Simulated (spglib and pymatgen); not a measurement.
```cif
data_Au2Eu2Sb2
_chemical_formula_sum 'Eu2 Sb2 Au2'
_space_group_name_H-M_alt 'P63/mmc'
_space_group_IT_number 194
_space_group_name_Hall '-P 6c 2c'
_cell_length_a 4.69551
_cell_length_b 4.69551
_cell_length_c 8.48898
_cell_angle_alpha 90.000
_cell_angle_beta 90.000
_cell_angle_gamma 120.000
loop_
_atom_site_label
_atom_site_type_symbol
_atom_site_symmetry_multiplicity
_atom_site_Wyckoff_symbol
_atom_site_fract_x
_atom_site_fract_y
_atom_site_fract_z
_atom_site_occupancy
Eu1 Eu 2 a 0.00000 0.00000 0.00000 1
Sb1 Sb 2 c 0.33333 0.66667 0.25000 1
Au1 Au 2 d 0.66667 0.33333 0.25000 1
```

**Question.** Compute the powder pattern for Mo Kα radiation (λ = 0.71073 Å).

**Answer.** Simulated powder pattern, Mo Kα, λ = 0.71073 Å (kinematic, ideal powder, no thermal factors, no anomalous dispersion; the 30 strongest lines at most, above 1 %, up to 2θ = 45°):

| 2θ (°) | d (Å) | I/Imax (%) | hkl |
|---|---|---|---|
| 9.61 | 4.244 | 11 | (0002) |
| 11.12 | 3.667 | 7.4 | (1 0 -1 1) |
| 13.90 | 2.936 | 100 | (1 0 -1 2) |
| 17.41 | 2.348 | 65 | (1 1 -2 0) |
| 17.60 | 2.323 | 2.6 | (1 0 -1 3) |
| 19.28 | 2.122 | 16 | (0004) |
| 19.92 | 2.054 | 11 | (1 1 -2 2) |
| 20.71 | 1.977 | 1.7 | (2 0 -2 1) |
| 22.35 | 1.834 | 29 | (2 0 -2 2) |
| 24.86 | 1.651 | 1.1 | (2 0 -2 3) |
| 26.09 | 1.574 | 42 | (1 1 -2 4) |
| 27.18 | 1.512 | 1.7 | (2 1 -3 1) |
| 28.47 | 1.445 | 28 | (2 1 -3 2) |
| 30.40 | 1.355 | 13 | (3 0 -3 0) |
| 30.51 | 1.351 | 1.2 | (2 1 -3 3) |
| 30.85 | 1.336 | 11 | (1 0 -1 6) |
| 31.95 | 1.291 | 2.9 | (3 0 -3 2) |
| 34.11 | 1.212 | 2.4 | (1 1 -2 6) |
| 35.24 | 1.174 | 8.3 | (2 2 -4 0) |
| 35.64 | 1.161 | 7.0 | (2 0 -2 6) |
| 36.25 | 1.142 | 15 | (3 0 -3 4) |
| 36.61 | 1.131 | 1.9 | (2 2 -4 2) |
| 38.06 | 1.090 | 11 | (3 1 -4 2) |
| 39.13 | 1.061 | 2.0 | (0008) |
| 39.92 | 1.041 | 9.6 | (2 1 -3 6) |
| 40.48 | 1.027 | 11 | (2 2 -4 4) |
| 42.13 | 0.989 | 4.0 | (4 0 -4 2) |
| 42.58 | 0.979 | 1.1 | (3 0 -3 6) |
| 43.12 | 0.967 | 8.5 | (1 1 -2 8) |

Coordinates from mp-22475 of the Materials Project (computed, not measured). Analysis: spglib and pymatgen, 0.01 Å.
